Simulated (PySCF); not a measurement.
Gas-phase reaction: 2 SiH + 3 H = Si₂H₅

Energies from PySCF, thermal terms from the rigid-rotor harmonic-oscillator model, ideal gas at 1 bar. † marks an energy on the PBE0/def2-TZVP geometry and frequencies; other levels use their own. CCSD(T) freezes the core. 6-31G* has spherical d functions here. Open shells (unrestricted): SiH (multiplicity 2, electronic degeneracy 4), H (multiplicity 2), Si₂H₅ (multiplicity 2). Spin-orbit splitting is ignored; it lowers the true energy and changes the entropy of SiH. B3LYP is the form with VWN-RPA correlation. Si₂H₅: computed as isolated molecules; such fragments, hydroxides, amides, oligomers or adducts are transient or little studied in the gas. CCSD(T) isn't extrapolated to the basis-set limit; its ΔH°(298 K) is -1103.5 kJ in def2-SVP and -1149.1 kJ in def2-TZVPP. The harmonic model lacks anharmonicity and excited electronic states, which grow with temperature; levels with a mode under 35 cm⁻¹ are left out. Internal rotation in Si₂H₅ is treated as a harmonic vibration of one conformer, which makes the entropy rough. Warning, large T1 diagnostic: SiH (CCSD(T)/def2-TZVPP†).

ΔH° and ΔS° at 298 K: B3LYP/6-31G* -1144 kJ, -449 J/K; CCSD(T)/def2-TZVPP† -1149 kJ, -449 J/K; PBE/def2-TZVP† -1150 kJ, -449 J/K; PBE0/def2-SVP† -1156 kJ, -449 J/K; ωB97X-V/def2-TZVP† -1184 kJ, -449 J/K.

Question: With the heat capacities included, give log10 K (1 bar) at 500, 600, 1000, 1800, 2500 K from B3LYP/6-31G*, CCSD(T)/def2-TZVPP†, PBE/def2-TZVP†, PBE0/def2-SVP†, ωB97X-V/def2-TZVP†.

Answer: 
| T (K) | B3LYP/6-31G* | CCSD(T)/def2-TZVPP† | PBE/def2-TZVP† | PBE0/def2-SVP† | ωB97X-V/def2-TZVP† |
|---|---|---|---|---|---|
| 500 | 95.8 | 96.4 | 96.5 | 97.1 | 100.1 |
| 600 | 75.7 | 76.2 | 76.3 | 76.8 | 79.3 |
| 1000 | 35.5 | 35.9 | 35.9 | 36.2 | 37.7 |
| 1800 | 8.8 | 9.0 | 9.0 | 9.2 | 10.0 |
| 2500 | -0.5 | -0.4 | -0.4 | -0.2 | 0.4 |
